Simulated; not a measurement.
**Convergence test for BaCd2P2 (P1, 5 atoms in the cell)**

```xyz
5
Lattice="4.4372 0.0000 0.0000 -2.2186 3.8427 0.0000 0.0000 0.0000 7.6148" Properties=species:S:1:pos:R:3 pbc="T T T"
Ba     0.0008    -0.0587    -0.0444
Cd     2.2244     1.2766     2.8301
Cd    -0.1383     2.6554     4.7909
P      2.3596     1.2723     5.6306
P     -0.0092     2.5399     2.0226
```

Level of theory: HSE06, default PAW files made with PBE (plane waves).

The starting cell comes from a database of computed structures (which also holds hypothetical and non-ambient phases and stackings), without a prior relaxation at this level. Its atoms were displaced at random from the sites of space group no. 164. The program's pressure includes its estimate of the finite-basis (Pulay) stress. Another mesh or the band path of this cell gives a smaller gap, so this value is not converged in the mesh.

Held fixed: basis.ecutwfc = 30.9 Ry; kpoints.mp_grid.shift = 0.5 0.5 0.5; hamiltonian.xc = hse06; hamiltonian.pseudopotentials = {kind: paw} (the program's default PAW files); scf.occupations.method = gaussian; scf.occupations.width = 0.0007 Ry.

ΔF is the free energy per atom less that of the last row (6 6 3).

The series runs over kpoints.mp_grid.grid = 2 2 1; 3 3 2; 4 4 2; 6 6 3.

Problem. From which setting on does the gap on the mesh stay within 0.02 eV of the last one?

Solution. Only the last setting itself: the one before it still differs by 0.22 eV, so the series does not show convergence to this tolerance.

Problem. From which setting on does the energy stay within 10 meV/atom of the last one?

Solution. From kpoints.mp_grid.grid = 3 3 2 on; the one before it is off by 24 meV/atom.

```csv
kpoints.mp_grid.grid,ΔF (meV/atom),pressure (GPa),largest force (eV/Å),gap on the mesh (eV),k-points,iterations
2 2 1,-24.1,-0.23,1.263,3.055,2,17
3 3 2,-9.2,-0.16,1.020,2.103,9,19
4 4 2,-2.6,-0.15,0.951,2.080,16,19
6 6 3,0.00,-0.13,0.932,1.858,54,19
```

The gap is read on the k-point mesh of the run and can differ from the gap over the whole zone at this level.

Keys are those of the program.
